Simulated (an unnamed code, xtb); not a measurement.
One start, two levels: C2Al3, start arrangement: planar ring, atoms in the order Al-Al-C-Al-C.

```xyz
5

Al    -0.0925     1.2893    -1.1835
Al    -1.6114     0.6856     0.0708
C     -0.9033    -0.8656     1.2273
Al     1.0530    -1.2206     0.6877
C      1.5542     0.1113    -0.8023
```
Charge 0, spin multiplicity 2.

With GFN2-xTB (xtb 6.7.1) the first stationary point (minimum) lies 85.3 kcal/mol below the start; the atoms rearrange to a network that is planar, 7 bonds (2 Al with 3 neighbours, 1 Al with 4 neighbours, 2 C with 2 neighbours); point group C2v.

What does B3LYP (VWN5)-D3(BJ)/def2-TZVP, unrestricted (unnamed code) give from the same start?

A different structure: the first stationary point (minimum) lies 61.0 kcal/mol below the start; the network of the start is kept, and the end is planar, 5 bonds (3 Al with 2 neighbours, 2 C with 2 neighbours); point group C2v.
Bond lengths (Å): Al1–Al2 2.839, Al1–C5 1.889, Al2–C3 1.889, C3–Al4 1.844, Al4–C5 1.844; angles (°): Al2–Al1–C5 98.3, Al1–Al2–C3 98.3, Al2–C3–Al4 104.9, C3–Al4–C5 133.4, Al1–C5–Al4 104.9. The multiplicity was held at 2; other spin states were not compared, and one may lie lower.
GFN2-xTB: This xTB method has no spin polarisation; the multiplicity only sets the occupations.
B3LYP (VWN5)-D3(BJ): Another start of this set ends 107.9 kcal/mol lower at this level (planar, 5 bonds (2 Al with 1 neighbour, 1 Al with 2 neighbours, 2 C with 3 neighbours); C2v).
B3LYP (VWN5)-D3(BJ): <S²> is 1.94 against 0.75 for a pure state, so the energy is that of a mixture of spin states. Bonds are judged by distance (1.2 times the sum of covalent radii, 1.32 for bridging hydrogen, 1.5 where pieces are held stiffly; atoms across a flat four-ring of two O, N, S or halogen bridges, and doubly bridged s-block atoms, are not joined).
